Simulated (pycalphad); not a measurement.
All values are pycalphad results on the COST 507 light-alloy database (1999) (1 atm), not direct measurements. These are 1990s assessments: newer ones move some temperatures and phases. Kinetics are ignored, which matters at the lower temperatures.

Molar enthalpy of Ti-1.254Nb (wt.%) in equilibrium (SER reference):

| T (K) | H (kJ/mol) | phases |
|---|---|---|
| 2850 | 112.09 | liquid |
| 2730 | 106.54 | liquid |
| 2610 | 100.99 | liquid |
| 2490 | 95.44 | liquid |
| 2370 | 89.89 | liquid |
| 2250 | 84.34 | liquid |
| 2130 | 78.80 | liquid |
| 2010 | 73.25 | liquid |
| 1970 | 71.40 | liquid |
| 1930 | 55.45 | bcc |
| 1890 | 53.96 | bcc |
| 1770 | 49.63 | bcc |
| 1650 | 45.50 | bcc |
| 1530 | 41.55 | bcc |
| 1410 | 37.76 | bcc |
| 1290 | 34.09 | bcc |
| 1170 | 30.53 | bcc |
| 1050 | 22.46 | hcp |
| 930 | 18.53 | hcp |
| 810 | 14.74 | hcp |
| 690 | 11.07 | hcp |
| 570 | 7.46 | hcp + bcc |

Cooling from 1970 K to 1930 K, across the freezing range, releases 16.0 kJ/mol, or 331 J/g. The slope is 46 J/(mol K) in the liquid and 37 J/(mol K) just below the solidus, where it includes any heat of precipitation. Liquidus 1942 K, solidus 1942 K. Changes were sought between steps of 40 K, so a narrower field can be missed.
